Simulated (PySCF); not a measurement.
Al(H)2(iPr), SMILES [AlH2][CH](C)C (C3H9Al), B3LYP/def2-SVP optimised geometry.

```
13

Al     0.71    -1.23     0.00
H      2.30    -1.23     0.00
H     -0.06    -2.62    -0.08
C     -0.30     0.48     0.00
C      0.48     1.67     0.60
C     -1.72     0.37     0.58
H     -0.40     0.68    -1.09
H     -0.06     2.62     0.45
H      0.62     1.55     1.69
H      1.48     1.78     0.15
H     -2.30    -0.44     0.11
H     -2.29     1.31     0.43
H     -1.70     0.18     1.67
```

Density from B3LYP/def2-TZVP (PySCF) at that geometry.

Minimum of the electron density along straight lines between bonded atoms, close to the bond critical point (lines longer than 1.1 times the sum of covalent radii, or with two minima, are not listed):

```json
[
 {"bond": "Al1–H2", "length / Å": "1.592", "ρ at the minimum / e bohr⁻³": "0.082", "∇²ρ there / e bohr⁻⁵": "0.20", "position (fraction from the first atom)": "0.50"},
 {"bond": "Al1–H3", "length / Å": "1.592", "ρ at the minimum / e bohr⁻³": "0.082", "∇²ρ there / e bohr⁻⁵": "0.20", "position (fraction from the first atom)": "0.50"},
 {"bond": "Al1–C4", "length / Å": "1.983", "ρ at the minimum / e bohr⁻³": "0.086", "∇²ρ there / e bohr⁻⁵": "0.23", "position (fraction from the first atom)": "0.40"},
 {"bond": "C4–C5", "length / Å": "1.539", "ρ at the minimum / e bohr⁻³": "0.237", "∇²ρ there / e bohr⁻⁵": "-0.56", "position (fraction from the first atom)": "0.50"},
 {"bond": "C4–C6", "length / Å": "1.540", "ρ at the minimum / e bohr⁻³": "0.237", "∇²ρ there / e bohr⁻⁵": "-0.56", "position (fraction from the first atom)": "0.50"},
 {"bond": "C4–H7", "length / Å": "1.114", "ρ at the minimum / e bohr⁻³": "0.261", "∇²ρ there / e bohr⁻⁵": "___", "position (fraction from the first atom)": "0.63"},
 {"bond": "C5–H8", "length / Å": "1.106", "ρ at the minimum / e bohr⁻³": "0.270", "∇²ρ there / e bohr⁻⁵": "-0.90", "position (fraction from the first atom)": "0.64"},
 {"bond": "C5–H9", "length / Å": "1.104", "ρ at the minimum / e bohr⁻³": "0.271", "∇²ρ there / e bohr⁻⁵": "-0.90", "position (fraction from the first atom)": "0.64"},
 {"bond": "C5–H10", "length / Å": "1.103", "ρ at the minimum / e bohr⁻³": "0.272", "∇²ρ there / e bohr⁻⁵": "-0.91", "position (fraction from the first atom)": "0.64"},
 {"bond": "C6–H11", "length / Å": "1.103", "ρ at the minimum / e bohr⁻³": "0.272", "∇²ρ there / e bohr⁻⁵": "-0.91", "position (fraction from the first atom)": "0.64"},
 {"bond": "C6–H12", "length / Å": "1.106", "ρ at the minimum / e bohr⁻³": "0.270", "∇²ρ there / e bohr⁻⁵": "-0.90", "position (fraction from the first atom)": "0.64"},
 {"bond": "C6–H13", "length / Å": "1.104", "ρ at the minimum / e bohr⁻³": "0.271", "∇²ρ there / e bohr⁻⁵": "-0.90", "position (fraction from the first atom)": "0.64"}
]
```

Problem. Complete the blanks.

Solution. 
- C4–H7, ∇²ρ there / e bohr⁻⁵: -0.83
